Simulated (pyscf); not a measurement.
## Four-centre exchange: H₂B–O–GeH₃ (SMILES B[O][GeH3]) + HCl (SMILES Cl) → Cl–GeH₃ (SMILES [Cl][GeH3]) + H₂B–OH (SMILES BO)

Gas phase, singlet surface, charge 0. Bonds broken: Ge1–O2, Cl9–H10. Bonds formed: Ge1–Cl9, O2–H10. PySCF, gas phase, ωB97X-D3(BJ)/def2-SVP geometries.

Transition state (Å):

```xyz
10

Ge    -2.0774     0.2105    -0.2837
O     -0.1027     0.1059     0.0953
B      0.9571    -0.6076    -0.3978
H     -2.9450    -0.4159     0.7993
H     -1.8480    -0.8665    -1.3774
H     -2.5012     1.4926    -0.9871
H      2.0401    -0.4053     0.0886
H      0.7327    -1.3895    -1.2853
Cl    -1.3147     1.8477     1.6563
H     -0.0998     0.8253     0.8630
```

One imaginary mode, 217i cm⁻¹; descent along it reached the two sides named, in the forms told below.

```
bond     change  reactant side (Å)  saddle  product side
-------  ------  -----------------  ------  ------------
Ge1–O2   breaks              1.824   2.013           3.2
Cl9–H10  breaks              1.299   1.775         2.400
Ge1–Cl9   forms                3.6     2.7         2.184
O2–H10    forms              1.873   1.052         0.969
```

Electronic energies relative to the separated reactants (eV):

```json
[
 {"level": "ωB97X-D3(BJ)/def2-TZVP", "barrier": "0.50", "reaction energy": "-0.55", "reverse barrier": "1.04"},
 {"level": "PBE/def2-TZVP", "barrier": "0.42", "reaction energy": "-0.55", "reverse barrier": "0.97"},
 {"level": "r²SCAN/def2-TZVP", "barrier": "0.45", "reaction energy": "-0.52", "reverse barrier": "0.97"},
 {"level": "B3LYP-D3(BJ)/def2-TZVP", "barrier": "0.48", "reaction energy": "-0.50", "reverse barrier": "0.99"},
 {"level": "PBE0-D3(BJ)/def2-TZVP", "barrier": "0.42", "reaction energy": "-0.56", "reverse barrier": "0.99"},
 {"level": "M06-2X/def2-TZVP", "barrier": "0.46", "reaction energy": "-0.47", "reverse barrier": "0.93"},
 {"level": "ωB97M-D3(BJ)/def2-TZVP", "barrier": "0.54", "reaction energy": "-0.51", "reverse barrier": "1.05"},
 {"level": "HF/def2-TZVP", "barrier": "1.00", "reaction energy": "-0.52", "reverse barrier": "1.53"}
]
```

With ωB97M-D3(BJ)/def2-TZVP energies and thermal terms (ideal gas, 1 atm, RRHO with modes under 100 cm⁻¹ raised to 100, one conformer, R ln 2 for chiral ones without a mode under 150 cm⁻¹), in eV:

| T (K) | ΔH‡ | ΔG‡ | ΔH | ΔG |
|---|---|---|---|---|
| 298 | 0.59 | 1.05 | -0.42 | -0.44 |
| 600 | 0.58 | 1.52 | -0.45 | -0.44 |
| 900 | 0.58 | 1.99 | -0.48 | -0.43 |
| 1200 | 0.59 | 2.46 | -0.50 | -0.41 |

On the reactant side the descent ends in a complex, 0.25 eV under the separated species and 0.75 eV under the saddle at ωB97X-D3(BJ)/def2-TZVP. On the product side the descent ends in a complex, 0.19 eV under the separated species and 1.23 eV under the saddle at ωB97X-D3(BJ)/def2-TZVP. This is the saddle that the search found; another between the same sides may lie lower. Elements up to Kr have no core potential and no relativistic terms here.
